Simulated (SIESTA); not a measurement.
Band structure of MgGa (Cm, 6 atoms in the cell).

```yaml
crystal:
  lattice:
    - [5.55759, -1.59915, 0.00000]
    - [5.55759, 1.59915, 0.00000]
    - [-1.73026, 0.00000, 6.53130]
  atoms:
    - { symbol: Mg, position: [0.00765, 0.00765, 0.02384] }
    - { symbol: Mg, position: [0.05080, 0.05080, 0.59106] }
    - { symbol: Mg, position: [0.32949, 0.32949, 0.66580] }
    - { symbol: Ga, position: [0.37904, 0.37904, 0.27183] }
    - { symbol: Ga, position: [0.67370, 0.67370, 0.33107] }
    - { symbol: Ga, position: [0.72599, 0.72599, 0.94973] }
```

Level of theory: GGA PBEsol, numerical atomic orbitals TZP, PseudoDojo PBEsol standard norm-conserving potentials (rewritten from UPF to PSML) in SIESTA.

Settings: XC.functional = GGA; XC.authors = PBEsol; potentials = PseudoDojo PBEsol standard; PAO.BasisSize = TZP; PAO.EnergyShift = 0.01 Ry; MeshCutoff = 300 Ry; kgrid.MonkhorstPack = 5 5 3; OccupationFunction = FD; ElectronicTemperature = 1160.45 K; MaxSCFIterations = 150; SCF.Mixer.Method = Pulay; SCF.Mixer.Weight = 0.25; SCF.Mixer.History = 8; SCF.DM.Tolerance = 1.0E-05.

The starting cell comes from a database of computed structures (which also holds hypothetical and non-ambient phases and stackings), without a prior relaxation at this level. Its lattice was rescaled by a random factor within 2.5 % of one. Values carry the incompleteness of an atom-centred basis.

Levels in eV from the Fermi level, bands 31 to 36:
```csv
point,31,32,33,34,35,36
Γ,-5.02,-4.02,-2.74,-2.05,1.65,1.88
Y,-5.18,-3.26,-3.07,1.18,2.08,3.09
F,-4.46,-3.75,-3.44,-0.80,0.94,2.00
L,-5.69,-2.00,-1.64,0.94,1.24,1.89
I,-3.77,-3.26,-2.36,-1.02,-0.07,0.78
I1,-3.77,-3.26,-2.36,-1.02,-0.07,0.78
Z,-4.25,-2.43,-2.11,-1.84,-0.69,0.88
F1,-4.46,-3.75,-3.44,-0.80,0.94,2.00
X1,-3.84,-3.18,-1.38,-1.18,-0.34,0.47
X,-3.84,-3.18,-1.38,-1.18,-0.34,0.47
N,-3.57,-2.82,-2.79,-0.85,-0.67,0.94
M,-2.99,-2.83,-2.47,-1.77,-0.78,-0.21
```

Bands cross the Fermi level along this path, so the cell is metallic at this level.

Higher empty bands are left out: an atom-centred basis made for the valence describes them poorly.
